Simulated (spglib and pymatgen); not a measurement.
Nd5CuBi3: one structure

This cell was written in a non-standard basis with a shifted origin.

```xyz
18
Lattice="5.8712 -0.8677 10.0484 2.0561 16.5280 0.2258 2.5757 7.9619 8.1343" Properties=species:S:1:pos:R:3 pbc="T T T"
Bi     2.4097     2.4484     3.8799
Bi     3.2005     8.8054     3.9667
Bi     7.0741    21.7657    12.4825
Bi     4.3476     2.1450     8.4363
Bi     5.1384     8.5020     8.5232
Bi     5.1059    13.6745     8.2808
Cu     7.7377    13.3054    11.3386
Cu     3.7741     5.4752     6.2015
Nd     8.4041    15.3281    13.3812
Nd     7.8814    11.1268    13.3238
Nd     6.3670     2.2866    11.1881
Nd     9.6471    19.2445    17.4304
Nd     2.2700     5.6969     3.6725
Nd     5.1448    16.4939     6.3521
Nd     8.1136     6.9177    17.2620
Nd     7.0523     7.7961    11.2634
Nd     4.4594    10.9845     6.2768
Nd     5.2781     5.2535     8.7306
```

### Question
Reduce this cell to its standard setting and name the space group.

### Answer
Hexagonal, point group 6/mmm, Pearson symbol hP18; the primitive cell holds 18 atoms. Sites, in one of the equivalent choices of origin:

Space group P6₃/mcm (No. 193); a = b = 9.617 Å, c = 6.611 Å, α = β = 90.00°, γ = 120.00°

```
atom  site  symmetry       x       y       z
----  ----  --------  ------  ------  ------
Nd      4d       3.2  0.3333  0.6667  0.0000
Nd      6g       m2m  0.2542  0.2542  0.2500
Cu      2b      -3.m  0.0000  0.0000  0.0000
Bi      6g       m2m  0.6154  0.6154  0.2500
```

The structure is the DFT-relaxed one (GGA, GGA+U or r2SCAN) of Materials Project entry mp-1189755. (spglib and pymatgen; tolerance 0.01 Å.)
